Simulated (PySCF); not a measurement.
Gas-phase reaction: SeF₄ + 3 H₂ → H₂Se + 4 HF

Computed with PySCF (xtb for GFN2) and rigid-rotor harmonic-oscillator thermochemistry at 1 bar. † marks an energy on the PBE0/def2-TZVP geometry and frequencies; other levels use their own. CCSD(T) freezes the core. 6-31G* has spherical d functions here. All species are closed-shell singlets. B3LYP is the form with VWN-RPA correlation. Se: all electrons, no relativistic terms. CCSD(T) isn't extrapolated to the basis-set limit; its ΔH°(298 K) is -347.4 kJ in def2-SVP and -306.1 kJ in def2-TZVPP. The harmonic model lacks anharmonicity and excited electronic states, which grow with temperature; levels with a mode under 35 cm⁻¹ are left out. Warning, point group unlike the PBE0 one: SeF₄ (GFN2-xTB).

ΔH° and ΔS° at 298 K: B3LYP/6-31G* -95 kJ, 208 J/K; CCSD(T)/def2-SVP† -347 kJ, 210 J/K; GFN2-xTB -5 kJ, 196 J/K; HF/def2-TZVP† -363 kJ, 210 J/K; M06-2X/def2-TZVP† -243 kJ, 210 J/K.

Q: With the heat capacities included, give log10 K (1 bar) at 500, 600, 1000, 1600, 2500 K from B3LYP/6-31G*, CCSD(T)/def2-SVP†, GFN2-xTB, HF/def2-TZVP†, M06-2X/def2-TZVP†.

A: 
```json
[
 {"T (K)": "500", "B3LYP/6-31G*": "20.7", "CCSD(T)/def2-SVP†": "47.1", "GFN2-xTB": "10.6", "HF/def2-TZVP†": "48.8", "M06-2X/def2-TZVP†": "36.2"},
 {"T (K)": "600", "B3LYP/6-31G*": "18.9", "CCSD(T)/def2-SVP†": "41.0", "GFN2-xTB": "10.4", "HF/def2-TZVP†": "42.3", "M06-2X/def2-TZVP†": "31.9"},
 {"T (K)": "1000", "B3LYP/6-31G*": "15.1", "CCSD(T)/def2-SVP†": "28.4", "GFN2-xTB": "9.7", "HF/def2-TZVP†": "29.2", "M06-2X/def2-TZVP†": "22.9"},
 {"T (K)": "1600", "B3LYP/6-31G*": "12.7", "CCSD(T)/def2-SVP†": "21.1", "GFN2-xTB": "9.0", "HF/def2-TZVP†": "21.6", "M06-2X/def2-TZVP†": "17.7"},
 {"T (K)": "2500", "B3LYP/6-31G*": "11.1", "CCSD(T)/def2-SVP†": "16.5", "GFN2-xTB": "8.4", "HF/def2-TZVP†": "16.8", "M06-2X/def2-TZVP†": "14.3"}
]
```
